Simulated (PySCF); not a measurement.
Gas-phase reaction: 2 InCH3 + F2 + 2 C3H7 (n-propyl) = 2 In(CH3)3 + CH2CF2

Method: PySCF energies plus ideal-gas RRHO corrections (1 bar). † marks an energy on the PBE0/def2-TZVP geometry and frequencies; other levels use their own. MP2 freezes the core. Open shells (unrestricted): C3H7 (n-propyl) (multiplicity 2); the rest are closed-shell singlets. In: scalar-relativistic def2 core potential, no spin-orbit coupling. InCH3: computed as isolated molecules; such fragments, hydroxides, amides, oligomers or adducts are transient or little studied in the gas. MP2 isn't extrapolated to the basis-set limit.

| level | ΔH°(298 K), kJ |
|---|---|
| M06-2X/def2-TZVP† | (withheld) |
| MP2/def2-SVP† | -729 |
| MP2/def2-TZVPP† | (withheld) |
| PBE/def2-SVP | -664 |
| PBE/def2-TZVP† | -676 |
| r2SCAN/def2-TZVP† | (withheld) |
| LDA/def2-TZVP† | -801 |
| ωB97M-V/def2-TZVP† | (withheld) |

**Question.** Fill in the missing entries.

**Answer.** 
- M06-2X/def2-TZVP†, ΔH°(298 K), kJ: -743
- MP2/def2-TZVPP†, ΔH°(298 K), kJ: -770
- r2SCAN/def2-TZVP†, ΔH°(298 K), kJ: -694
- ωB97M-V/def2-TZVP†, ΔH°(298 K), kJ: -736
